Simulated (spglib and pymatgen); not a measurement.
Space group Pnma (No. 62); a = 7.497 Å, b = 4.515 Å, c = 8.977 Å, α = β = γ = 90.00°

| atom | site | symmetry | x | y | z |
|---|---|---|---|---|---|
| Eu | 4c | .m. | 0.2463 | 0.2500 | 0.8894 |
| Cl | 4c | .m. | 0.0191 | 0.2500 | 0.1633 |
| Cl | 4c | .m. | 0.1419 | 0.2500 | 0.5758 |

All Eu atoms are moved by 0.15 Å along [100], the rest is kept.

**Question.** Which space group has the crystal after this change?

**Answer.** Orthorhombic, point group mm2 (order 4, from 8), Pearson symbol oP12. Sites in one of the equivalent settings:

Space group Pmc2₁ (No. 26); a = 4.5153 Å, b = 8.9772 Å, c = 7.4967 Å, α = β = γ = 90.00°

```
atom  site  symmetry       x       y       z
----  ----  --------  ------  ------  ------
Eu      2b       m..  0.5000  0.3606  0.2337
Eu      2a       m..  0.0000  0.1394  0.7263
Cl      2b       m..  0.5000  0.0867  0.4809
Cl      2a       m..  0.0000  0.5867  0.0191
Cl      2a       m..  0.0000  0.1742  0.1419
Cl      2b       m..  0.5000  0.6742  0.3581
```

Coordinates from mp-22887 of the Materials Project (computed, not measured). (spglib and pymatgen; tolerance 0.01 Å.)
